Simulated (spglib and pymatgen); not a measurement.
Space group Cmc2₁ (No. 36); a = 10.397 Å, b = 7.383 Å, c = 5.402 Å, α = β = γ = 90.00°

```csv
atom,site,symmetry,x,y,z
Rb,8b,1,0.3392,0.1553,0.2498
Co,4a,m..,0.0000,0.0733,0.2631
O,8b,1,0.1172,0.0070,0.0093
O,4a,m..,0.0000,0.3172,0.2788
```

All O atoms are moved by 0.15 Å along [001], the rest is kept.

Give the symmetry of the changed crystal and its independent sites.

Orthorhombic, point group mm2 (order 4, from 4), Pearson symbol oS24. (No energy is implied.) Sites in one of the equivalent settings:

Space group Cmc2₁ (No. 36); a = 10.3966 Å, b = 7.3832 Å, c = 5.4024 Å, α = 90.00°, β = 90.00°, γ = 90.00°

```
atom  site  symmetry       x       y       z
----  ----  --------  ------  ------  ------
Rb      8b         1  0.3392  0.1553  0.2498
Co      4a       m..  0.0000  0.0733  0.2631
O       8b         1  0.1172  0.0070  0.0370
O       4a       m..  0.0000  0.3172  0.3066
```

Coordinates from mp-761568 of the Materials Project (computed, not measured). Analysis: spglib and pymatgen, 0.01 Å.
